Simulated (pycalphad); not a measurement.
CALPHAD calculation (pycalphad, COST 507 light-alloy database (1999)), 1 atm. These are 1990s assessments: newer ones move some temperatures and phases. Diffusion is slow at the low end, where real alloys seldom reach equilibrium.

# Ti-7.452Al (wt.%): equilibrium cooling sequence

| T (°C) | phases above | phases below |
|---|---|---|
| 1707.2 | LIQUID | BCC_A2 + LIQUID |
| 1704.7 | BCC_A2 + LIQUID | BCC_A2 |
| 1041.7 | BCC_A2 | BCC_A2 + HCP_A3 |
| 1019.7 | BCC_A2 + HCP_A3 | HCP_A3 |
| 611.8 | HCP_A3 | ALM_D019 + HCP_A3 |

Changes were sought between steps of 50 K, so a narrower field can be missed.

Database names, with the compositions (at.%) that they take in these runs: ALM_D019: Ti 77-79 Al 21-23. BCC_A2 is bcc; HCP_A3 is hcp.
